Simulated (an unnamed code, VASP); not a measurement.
# Cross-check of AlN between VASP and the unnamed code

Aim: how closely do two programs agree when they are given the same cell, functional and k mesh? The cell is taken from a series of VASP runs on this material, whose earlier steps may have relaxed, scaled or displaced it; both programs get it as it stands.

Program: the unnamed code. Level of theory: plane waves, with VASP 6.6.1 beside it; band structure at r2SCAN and single point at r2SCAN. Results are calculated unless marked as measured.

### Step 1. Set-up

Symmetry: P6_3mc, No. 186, hexagonal system. Conventional cell: a = 3.106 Å, b = 3.106 Å, c = 4.974 Å, α = 90.00°, β = 90.00°, γ = 120.00°. Nearest to Al lie 4 N at 1.89 to 1.90 Å. Nearest to N lie 4 Al at 1.89 to 1.90 Å. Farther neighbours and most contacts between anions are not listed.

As a file:

```cif
data_structure
_symmetry_space_group_name_H-M 'P6_3mc'
_symmetry_Int_Tables_number 186
_cell_length_a 3.1057
_cell_length_b 3.1057
_cell_length_c 4.9739
_cell_angle_alpha 90.000
_cell_angle_beta 90.000
_cell_angle_gamma 120.000
_cell_volume 41.55
loop_
_atom_site_label
_atom_site_type_symbol
_atom_site_symmetry_multiplicity
_atom_site_Wyckoff_symbol
_atom_site_fract_x
_atom_site_fract_y
_atom_site_fract_z
_atom_site_occupancy
Al1 Al 2 b 0.66667 0.33333 0.00007 1
N1 N 2 b 0.66667 0.33333 0.38193 1
```

### Step 2. VASP: band structure, r2SCAN

The same path points are solved in both programs, so levels can be compared one by one.

Lines of VASP's logs that name or quote its potential files are left out.

INCAR

```
SYSTEM = AlN
PREC = Accurate
ENCUT = 520
EDIFF = 1E-06
NELM = 100
ISMEAR = 0
SIGMA = 0.05
LREAL = .FALSE.
ALGO = Normal
METAGGA = R2SCAN
LASPH = .TRUE.
NBANDS = 22
LORBIT = 11
LWAVE = .FALSE.
LCHARG = .FALSE.
KPAR = 4
```

POSCAR

```
AlN
1.0
    3.1057024824      0.0000000000      0.0000000000
   -1.5528512412      2.6896172464      0.0000000000
    0.0000000000      0.0000000000      4.9738875170
Al N
2 2
Direct
    0.6666666667      0.3333333333      0.0000683508
    0.3333333333      0.6666666667      0.5000683508
    0.6666666667      0.3333333333      0.3819316492
    0.3333333333      0.6666666667      0.8819316492
```

KPOINTS

```
Automatic mesh
0
Gamma
8 8 5
0 0 0
```

KPOINTS_OPT

```
Line mode
16
Line-mode
Reciprocal
  0.00000000   0.00000000   0.00000000 GAMMA
  0.50000000   0.00000000   0.00000000 M

  0.50000000   0.00000000   0.00000000 M
  0.33333333   0.33333333   0.00000000 K

  0.33333333   0.33333333   0.00000000 K
  0.00000000   0.00000000   0.00000000 GAMMA

  0.00000000   0.00000000   0.00000000 GAMMA
  0.00000000   0.00000000   0.50000000 A

  0.00000000   0.00000000   0.50000000 A
  0.50000000   0.00000000   0.50000000 L

  0.50000000   0.00000000   0.50000000 L
  0.33333333   0.33333333   0.50000000 H

  0.33333333   0.33333333   0.50000000 H
  0.00000000   0.00000000   0.50000000 A

  0.50000000   0.00000000   0.50000000 L
  0.50000000   0.00000000   0.00000000 M

  0.33333333   0.33333333   0.00000000 K
  0.33333333   0.33333333   0.50000000 H
```

PAW data sets: Al and N (PBE family, release 64).

On the command line:

```sh
$ mpirun -np 4 vasp_std
```

Numbers of over 12 decimals in the logs are rounded to 6 here.

Log:

```text
[banner, memory and clock lines left out]
running    4 mpi-ranks, on    1 nodes
 distrk:  each k-point on    1 cores,    4 groups
 distr:  one band on    1 cores,    1 groups

 POSCAR found type information on POSCAR AlN
 POSCAR found :  2 types and       4 ions
|                                                                             |
|               ----> ADVICE to this user running VASP <----                  |
|                                                                             |
|     You enforced a specific xc type in the INCAR file but a different       |
|     [... a line on the potential file left out ...]
|     I HOPE YOU KNOW WHAT YOU ARE DOING!                                     |
|                                                                             |

 LDA part: xc-table for (None), standard interpolation
 POSCAR, INCAR and KPOINTS ok, starting setup
 FFT: planning ... GRIDC
 FFT: planning ... GRID_SOFT
 FFT: planning ... GRID
 WAVECAR not read
 entering main loop
       N       E                     dE             d eps       ncg     rms          rms(c)
DAV:   1     0.265369260911E+02    0.26537E+02   -0.72527E+03  1320   0.678E+02
DAV:   2    -0.440448001014E+02   -0.70582E+02   -0.66259E+02  1652   0.165E+02
DAV:   3    -0.471002273466E+02   -0.30554E+01   -0.30374E+01  1668   0.315E+01
DAV:   4    -0.471199224174E+02   -0.19695E-01   -0.19693E-01  1536   0.279E+00
DAV:   5    -0.471202144274E+02   -0.29201E-03   -0.29201E-03  1656   0.344E-01    0.126E+01
DAV:   6    -0.381426271174E+02    0.89776E+01   -0.56403E+00  1572   0.148E+01    0.510E+00
DAV:   7    -0.384175134251E+02   -0.27489E+00   -0.11081E+00  1590   0.549E+00    0.338E+00
DAV:   8    -0.384643819685E+02   -0.46869E-01   -0.58412E-02  1374   0.195E+00    0.996E-01
DAV:   9    -0.384558527517E+02    0.85292E-02   -0.12996E-02  1628   0.821E-01    0.204E-01
DAV:  10    -0.384563495319E+02   -0.49678E-03   -0.16957E-03  1524   0.223E-01    0.793E-02
DAV:  11    -0.384563105884E+02    0.38943E-04   -0.37652E-05  1644   0.434E-02    0.253E-02
DAV:  12    -0.384563158106E+02   -0.52221E-05   -0.29602E-06  1488   0.105E-02    0.321E-02
DAV:  13    -0.384563086960E+02    0.71146E-05   -0.50735E-06  1518   0.162E-02    0.892E-03
DAV:  14    -0.384563075515E+02    0.11445E-05   -0.52431E-07   828   0.462E-03    0.642E-03
DAV:  15    -0.384563075356E+02    0.15906E-07   -0.77152E-08   780   0.232E-03
   1 F= -.38456308E+02 E0= -.38456308E+02  d E =-.484506E-14
 Start KPOINTS_OPT (optional k-point list driver)
k-point batch [1-30\144]
       N       E                     dE             ncg
DAV:   1     0.217966101632E+04   -0.12133E+05     1320
DAV:   2     0.296551266117E+03   -0.18831E+04     1648
DAV:   3     0.218866443768E+03   -0.77685E+02     1644
DAV:   4     0.218338903531E+03   -0.52754E+00     1524
DAV:   5     0.218329930286E+03   -0.89732E-02     1652
DAV:   6     0.218329722417E+03   -0.20787E-03     1500
DAV:   7     0.218329716973E+03   -0.54443E-05     1650
DAV:   8     0.218329716830E+03   -0.14243E-06     1166
[...]
k-point batch [121-144\144]
       N       E                     dE             ncg
DAV:   1     0.515285711499E+04   -0.14586E+05     1056
DAV:   2     0.374039031715E+04   -0.14125E+04     1368
DAV:   3     0.368601702124E+04   -0.54373E+02     1352
DAV:   4     0.368561129366E+04   -0.40573E+00     1212
DAV:   5     0.368560402140E+04   -0.72723E-02     1314
DAV:   6     0.368560385049E+04   -0.17091E-03     1214
DAV:   7     0.368560384600E+04   -0.44943E-05     1308
DAV:   8     0.368560384589E+04   -0.10394E-06      916
```

Parts of OUTCAR (step 2):

```text
ion  position               nearest neighbor table
   1  0.667  0.333  0.000-   4 1.89   4 1.89   4 1.89   3 1.90   2 3.07   2 3.07   2 3.07   2 3.07
                             2 3.07   2 3.07
   2  0.333  0.667  0.500-   3 1.89   3 1.89   3 1.89   4 1.90   1 3.07   1 3.07   1 3.07   1 3.07
                             1 3.07   1 3.07
   3  0.667  0.333  0.382-   2 1.89   2 1.89   2 1.89   1 1.90
   4  0.333  0.667  0.882-   1 1.89   1 1.89   1 1.89   2 1.90

  LATTYP: Found a hexagonal cell.
 ALAT       =     3.1057024824
 C/A-ratio  =     1.6015338060

 Subroutine GETGRP returns: Found 12 space group operations
 (whereof  6 operations were pure point group operations)

The static configuration has the point symmetry C_3v.
 The point group associated with its full space group is C_6v.

 Found     30 irreducible k-points:

   k-points           NKPTS =     30   k-points in BZ     NKDIM =     30   number of bands    NBANDS=     22

   dimension x,y,z NGX =    24 NGY =   24 NGZ =   40
   dimension x,y,z NGXF=    48 NGYF=   48 NGZF=   80

   ENCUT  =  520.0 eV  38.22 Ry    6.18 a.u.   5.77  5.77  9.25*2*pi/ulx,y,z

   NELECT =      16.0000    total number of electrons

 k-points in reciprocal lattice and weights: Automatic mesh
   0.00000000  0.00000000  0.00000000       0.003
   0.12500000 -0.00000000  0.00000000       0.019
   0.25000000 -0.00000000  0.00000000       0.019
   0.37500000 -0.00000000  0.00000000       0.019
   0.50000000 -0.00000000  0.00000000       0.009
   0.12500000  0.12500000  0.00000000       0.019
   0.25000000  0.12500000  0.00000000       0.038
   0.37500000  0.12500000  0.00000000       0.038
   0.25000000  0.25000000  0.00000000       0.019
[...]
0.25000000  0.25000000  0.40000000       0.038
   0.37500000  0.25000000  0.40000000       0.038

 average (electrostatic) potential at core
       1 -74.4981       2 -74.4981       3 -62.7121       4 -62.7121

 E-fermi :   6.1823

 k-point     1 :       0.0000    0.0000    0.0000
  band No.  band energies     occupation
    ...
      4       5.0434      2.00000
      5       5.0434      2.00000
      6       5.7064      2.00000
      7       5.7064      2.00000
      8       5.9393      2.00000
      9      10.8687      0.00000
     10      13.4825      0.00000
     11      17.5691      0.00000
     12      17.9832      0.00000
     13      17.9832      0.00000
    ...

 k-point     2 :       0.1250   -0.0000    0.0000
  band No.  band energies     occupation
    ...
      4       4.1775      2.00000
      5       4.7961      2.00000
      6       4.8940      2.00000
      7       5.6693      2.00000
      8       5.8461      2.00000
      9      11.7000      0.00000
     10      14.2286      0.00000
     11      16.6118      0.00000
     12      16.9119      0.00000
     13      18.5847      0.00000
    ...

 k-point     3 :       0.2500   -0.0000    0.0000
  band No.  band energies     occupation
    ...
      4       2.4380      2.00000
      5       3.4435      2.00000
      6       4.3218      2.00000
      7       5.4952      2.00000
      8       5.5037      2.00000
      9      12.8870      0.00000
     10      14.3418      0.00000
     11      14.8479      0.00000
     12      16.9690      0.00000
     13      18.4452      0.00000
    ...

  Total       -0.0209006     -0.0209006     -0.0014657      0.0000000      0.0000000     -0.0000000
  in kB       -0.8059758     -0.8059758     -0.0565220      0.0000000      0.0000000     -0.0000000
  external PRESSURE =      -0.5561579 kB  Pullay stress =       0.0000000 kB

  energy-cutoff  :      520.00
  volume of cell :       41.55
      direct lattice vectors                 reciprocal lattice vectors
     3.105702482  0.000000000  0.000000000     0.321988344  0.185900057  0.000000000
    -1.552851241  2.689617246  0.000000000     0.000000000  0.371800114  0.000000000
     0.000000000  0.000000000  4.973887517     0.000000000  0.000000000  0.201049983

 POSITION                                       TOTAL-FORCE (eV/Angst)
 -----------------------------------------------------------------------------------
      1.55285      0.89654      0.00034        -0.000000      0.000000      0.007251
     -0.00000      1.79308      2.48728         0.000000     -0.000000      0.007251
      1.55285      0.89654      1.89969         0.000000     -0.000000     -0.007251
     -0.00000      1.79308      4.38663        -0.000000     -0.000000     -0.007251
 -----------------------------------------------------------------------------------
    total drift:                               -0.000000     -0.000000     -0.018505

  FREE ENERGIE OF THE ION-ELECTRON SYSTEM (eV)
  ---------------------------------------------------
  free  energy   TOTEN  =       -38.4563075356 eV

  energy  without entropy=      -38.4563075356  energy(sigma->0) =      -38.45630754

 total charge
# of ion       s       p       d       tot
------------------------------------------
    1        0.368   0.451   0.000   0.818
    2        0.368   0.451   0.000   0.818
    3        1.230   2.674   0.000   3.905
    4        1.230   2.674   0.000   3.905
--------------------------------------------------
tot          3.196   6.250   0.000   9.446

[... 3 further parts left out ...]
```

The run ends at a pressure of -0.06 GPa, with forces up to 0.0073 eV/Å.

### Step 3. The unnamed code: band structure, r2SCAN

The unnamed code runs on its default PAW (the set named soft_2) files.

The same cell, functional, mesh and smearing now go to the unnamed code, which takes its cutoff from its data sets.

input.yaml

```yaml
crystal:
  lattice:
    - [3.1057024824, 0.0, 0.0]
    - [-1.5528512412, 2.6896172464, 0.0]
    - [0.0, 0.0, 4.973887517]
  atoms:
    - { symbol: Al, position: [0.6666666667, 0.3333333333, 6.83508e-05] }
    - { symbol: Al, position: [0.3333333333, 0.6666666667, 0.5000683508] }
    - { symbol: "N", position: [0.6666666667, 0.3333333333, 0.3819316492] }
    - { symbol: "N", position: [0.3333333333, 0.6666666667, 0.8819316492] }
hamiltonian:
  xc: r2scan
  pseudopotentials: { kind: paw }
kpoints:
  mp_grid: { grid: [8, 8, 5] }
  band_path:
    path:
      - [0.0, 0.0, 0.0]
      - [0.13333, 0.0, 0.0]
      - [0.3, 0.0, 0.0]
      - [0.46667, 0.0, 0.0]
      - [0.46667, 0.06667, 0.0]
      - [0.41111, 0.17778, 0.0]
      - [0.35556, 0.28889, 0.0]
      - [0.28889, 0.28889, 0.0]
      - [0.17778, 0.17778, 0.0]
      - [0.06667, 0.06667, 0.0]
      - [0.0, 0.0, 0.03333]
      - [0.0, 0.0, 0.2]
      - [0.0, 0.0, 0.36667]
      - [0.0, 0.0, 0.5]
      - [0.16667, 0.0, 0.5]
      - [0.3, 0.0, 0.5]
      - [0.46667, 0.0, 0.5]
      - [0.46667, 0.06667, 0.5]
      - [0.41111, 0.17778, 0.5]
      - [0.35556, 0.28889, 0.5]
      - [0.28889, 0.28889, 0.5]
      - [0.17778, 0.17778, 0.5]
      - [0.06667, 0.06667, 0.5]
      - [0.5, 0.0, 0.46667]
      - [0.5, 0.0, 0.3]
      - [0.5, 0.0, 0.13333]
      - [0.33333, 0.33333, 0.0]
      - [0.33333, 0.33333, 0.16667]
      - [0.33333, 0.33333, 0.33333]
      - [0.33333, 0.33333, 0.5]
    npoints: 1
scf:
  occupations: { method: gaussian, width: 0.05 }
  n_extra_bands: 8
output:
  forces: true
  stress: true
  eigenvalues: true
```

On the command line:

```sh
$ dft run input.yaml --threads 2 --pin off --max-ram 4608MiB --backend cpu --events-out ev --progress --plain --runs-dir out
```

Log:

```text
scf.n_extra_bands = 8 over 8 filled bands (N_el = 16.0): the run solves 16 bands
Engine: dft, aarch64-unknown-linux-gnu
Pseudopotentials: kind: paw
Pseudopotential: Al, paw, valence charge 3, recommended cutoff 500 eV (meta_gga), Al.paw
Pseudopotential: N, paw, valence charge 5, recommended cutoff 500 eV (meta_gga), N.paw
Functional definition: r2SCAN
  parameter k0 = 0.174
  parameter k1 = 0.065
  parameter a1 = 4.9479
  exchange = r2scan_x(k0 = k0, k1 = k1, a1 = a1)
  correlation = r2scan_c
Crystal: 4 atoms, lattice volume = 41.548 Å³
Basis set: ecut = 500 eV, 1087 PW (Γ), exchange–correlation on 96×96×160 points (64 copies of the dense FFT grid, shifted against one another)
Bands: 16, of which v1, the nominal top of the filled ones, is band 8 counted from 1 (7 counted from 0)
Symmetry: 12 space group operations
Space group: P63mc (ITA 186), of the structure as read, at distance tolerance 3.5e-5 Å
k-points: 30 of 320 (time reversal used)
Non-local potential: Al, projectors of the file, l = 0: 2, l = 1: 2, l = 2: 1
Non-local potential: N, projectors of the file, l = 0: 2, l = 1: 2, l = 2: 1
PAW form: soft (Blöchl's): semilocal exchange-correlation on the pseudo side does not see the compensation charge
PAW frozen core: Al, regenerated for the run's functional (the file was generated under x = pbe(κ = 0.804, μ = 0.219515), c = pbe(β = 0.066725))
PAW frozen core: N, regenerated for the run's functional (the file was generated under x = pbe(κ = 0.804, μ = 0.219515), c = pbe(β = 0.066725))
PAW one-centre angular grid: Al, 302 points (default); XC on 160 Gauss nodes
PAW one-centre angular grid: N, 302 points (default); XC on 160 Gauss nodes
Initial density: superposition of atomic densities (neutral atoms: chi_scale 0, normalization atom), corrected by the library's trained network
Initial wavefunctions: pseudopotential atomic-orbital guess
Functional: x = r2scan, c = r2scan; τ floored in thin density (d = 2e-4 eV/Å³)
SCF iter   1: F=—  HF=-1856.827607 eV  |F-HF|=—  |Δ(HF+E_count)|=         —  Δρ=6.55e-3  dr2=1.75e-2  dr2_τ=3.15e-1  ethr=1.77e-3  ⟨swp⟩=5.7  Hψ=2886  notcnv=0  defer=4
preconditioner: auto → none  [insulator: Δε(μ)=4.790 eV  Ē_g=16.604 eV  σ=0.050 eV  W_gap=1.00  n_scr=2 (ndim 8)  ℏωp=23.0 eV  f_vac=0.000  D(μ)=0.00/eV (n_scr^D=0)  ε∞_Penn≈2.9]
SCF iter   2: F=—  HF=-1856.970593 eV  |F-HF|=—  |Δ(HF+E_count)|=   1.43e-1  Δρ=4.50e-3  dr2=3.80e-3  dr2_τ=2.87e-4  ethr=1.09e-4  ⟨swp⟩=2.4  Hψ=1136  notcnv=0  defer=81
SCF iter   3: F=—  HF=-1856.970267 eV  |F-HF|=—  |Δ(HF+E_count)|=   3.26e-4  Δρ=6.60e-4  dr2=1.33e-4  dr2_τ=5.76e-5  ethr=2.38e-5  ⟨swp⟩=1.3  Hψ=413  notcnv=0  defer=81
SCF iter   4: F=—  HF=-1856.970255 eV  |F-HF|=—  |Δ(HF+E_count)|=   1.14e-5  Δρ=1.83e-4  dr2=1.45e-5  dr2_τ=8.62e-7  ethr=8.29e-7  ⟨swp⟩=2.2  Hψ=602  notcnv=0  defer=81
SCF iter   5: F=—  HF=-1856.970253 eV  |F-HF|=—  |Δ(HF+E_count)|=   2.58e-6  Δρ=4.72e-5  dr2=1.09e-6  dr2_τ=1.09e-7  ethr=9.09e-8  ⟨swp⟩=2.0  Hψ=621  notcnv=0  defer=81
SCF iter   6: F=—  HF=-1856.970253 eV  |F-HF|=—  |Δ(HF+E_count)|=   9.17e-9  Δρ=2.20e-5  dr2=2.39e-7  dr2_τ=4.39e-9  ethr=6.25e-10  ⟨swp⟩=8.5  Hψ=2638  notcnv=0
SCF iter   7: F=-1856.970253 eV  HF=-1856.970253 eV  |F-HF|=1.01e-8  |Δ(HF+E_count)|=   2.50e-8  Δρ=6.22e-6  dr2=1.89e-8  dr2_τ=4.27e-10  ethr=6.25e-10  ⟨swp⟩=4.0  Hψ=1253  notcnv=0
SCF 1 converged in 7 iterations: F = -1856.970253 eV  dr2 = 1.89e-8
  greatest PAW one-centre occupation: 0.794 electrons in one spin orbital (limit 2), on the N atom at site 3 (counted from 0), in its partial waves of l = 0
NSCF: frozen V_eff on 30 k-points
SCF converged after 7 iterations
Free energy (F): -1856.970253 eV
Harris-Foulkes:  -1856.970253 eV  (|F-HF|=1.01e-8)
Internal energy: -1856.970253 eV  (E = F + TS)
E sigma→0 (E₀):  -1856.970253 eV
Fermi energy:    9.396105 eV
--- Per-component energies (eV) ---
  E_band       = 23.362021
  E_kinetic    = 321.512559
  E_local      = -448.423406  (includes V_loc(G=0)·N_el)
  E_nonlocal   = 108.552696
  E_hartree    = 157.274351
  E_xc         = -197.867996
  E_vxc        = -238.546857  (∫ρ·V_xc dr)
  E_paw        = -1204.958080  (= ΣΔE_a)
  E_vpaw       = -47.082798  (= ΣTr[D̂ρ^β])
  E_aug_tail   = 0.000040  (compensation charges beyond the density's cutoff)
  E_vtau       = 12.804172  (kinetic-family band-sum trace: ∫τ·v_τ [+ j·A + Jᵃ·Aᵃ] dr)
  E_ewald      = -592.881073
  E_core_change = -0.179345  (= ΣΔE_core)
  E_smearing   = -0.000000  (= −TS)
  E_closure    = -0.000000  (closes the sum)
  Σ components = -1856.970253   (vs F -1856.970253, Δ=0.00e0)
--- Forces (eV/Å), atoms counted from 1 ---
  atom   1  Al     0.00000000    -0.00000000     0.00855092
  atom   2  Al     0.00000000     0.00000000     0.00855092
  atom   3  N     -0.00000000     0.00000000    -0.00853442
  atom   4  N     -0.00000000     0.00000000    -0.00853442
  max |Σ_I F_I| component: 3.30e-5 eV/Å
--- Stress (GPa, compression-positive) ---
        0.307069       0.000000      -0.000000
        0.000000       0.307069       0.000000
       -0.000000       0.000000       0.364588
  P = ⅓ Tr σ = 0.3262 GPa (3.262 kbar)
--- Band table (eV; the first three rows and the last of 30) ---
  k-point 0: bands = [... 4 lower, 6.0546, 6.7193, 6.7193, 6.9517, 11.8405, 14.4817, 18.5658, 19.0036, ... 4 higher]
  k-point 1: bands = [... 4 lower, 6.1148, 6.1253, 6.6525, 6.6525, 12.5162, 14.5599, 18.3154, 18.9578, ... 4 higher]
  k-point 2: bands = [... 4 lower, 6.2756, 6.2756, 6.4810, 6.4810, 13.7081, 14.4861, 18.0858, 18.7191, ... 4 higher]
  k-point 29: bands = [... 4 lower, 3.1267, 3.7229, 5.8510, 6.1040, 14.1325, 14.9943, 16.1310, 16.4337, ... 4 higher]
```

It took 6.8 s on 2 threads of Arm Neoverse N1, shared host; peak memory 0.38 GiB.

### Step 4. Side by side

Known differences besides the potentials themselves: VASP keeps PBE cores, the unnamed code makes them for the functional; the cutoff is 500 eV in the unnamed code and 520 eV in VASP. Total energies have different zeros and are not compared.

Compared:

```
                     quantity  unnamed  VASP  difference
               pressure (GPa)    0.33  -0.06       +0.38
gap over the path points (eV)   4.889  4.929      -0.041
```

Levels at points of the path, from each program's valence-band top (eV; 4 filled, then empty):

```
k (reciprocal lattice)                                  unnamed                                     VASP
     0.000 0.000 0.000   -0.90 -0.23 -0.23 0.00 4.89 7.53 11.61   -0.90 -0.23 -0.23 0.00 4.93 7.54 11.63
     0.133 0.000 0.000  -1.17 -1.14 -0.28 -0.11 5.82 8.35 10.54  -1.17 -1.14 -0.28 -0.11 5.85 8.36 10.55
     0.300 0.000 0.000   -3.05 -1.80 -0.69 -0.52 7.05 7.79 8.76   -3.05 -1.79 -0.68 -0.52 7.06 7.79 8.77
     0.467 0.000 0.000   -3.47 -2.14 -1.71 -0.71 6.50 6.59 9.03   -3.47 -2.14 -1.71 -0.71 6.49 6.58 9.05
     0.467 0.067 0.000   -3.35 -2.33 -1.79 -0.88 6.42 6.83 9.16   -3.35 -2.33 -1.79 -0.88 6.42 6.82 9.18
     0.411 0.178 0.000   -3.15 -3.09 -1.90 -1.66 6.12 8.04 9.80   -3.15 -3.09 -1.90 -1.65 6.11 8.04 9.81
     0.356 0.289 0.000  -3.77 -2.64 -2.44 -2.20 5.74 9.06 10.42  -3.77 -2.64 -2.44 -2.20 5.73 9.07 10.43
     0.289 0.289 0.000  -3.41 -2.98 -2.27 -1.91 5.89 8.94 10.22  -3.41 -2.98 -2.27 -1.91 5.89 8.94 10.23
     0.178 0.178 0.000   -3.58 -1.86 -1.04 -0.70 7.77 7.92 9.32   -3.58 -1.86 -1.04 -0.69 7.79 7.92 9.32
     0.067 0.067 0.000  -1.29 -0.80 -0.30 -0.08 5.63 8.21 10.85  -1.29 -0.79 -0.30 -0.08 5.66 8.22 10.86
```

Among the levels compared at these points, filled levels agree within 4 meV and empty ones within 41 meV.

### Step 5. What the set-up changes

Further runs change the set-up of one program: the unnamed code's method, potentials or start, or VASP's data sets, cutoff or form of LDA. The table gives the unnamed code less VASP for each quantity, since a change that brings one quantity closer may part another.

```
                              run  r.m.s. force difference (meV/Å)  pressure (GPa)  gap over the path points (eV)
                         as above                             0.75            0.38                         -0.041
The unnamed code's all-electron LAPW method                             0.52            0.43                         -0.014
```

The further unnamed-code run took 39 s on 2 threads of Arm Neoverse N1, shared host.

(Continued in part 2 of 2.)

[Lines on the potential files, build, host, timing and source positions are cut from VASP's logs without a mark.]

[Logs are printed without paths, hosts, clocks, repeated set-up lines and the standing remarks that a program may print on its own settings, such as how far it seeks lower states.]

[Hosts, paths, dates, database ids (printed as entryN), source tags and the programs' standing remarks are cut or masked in the printed files.]
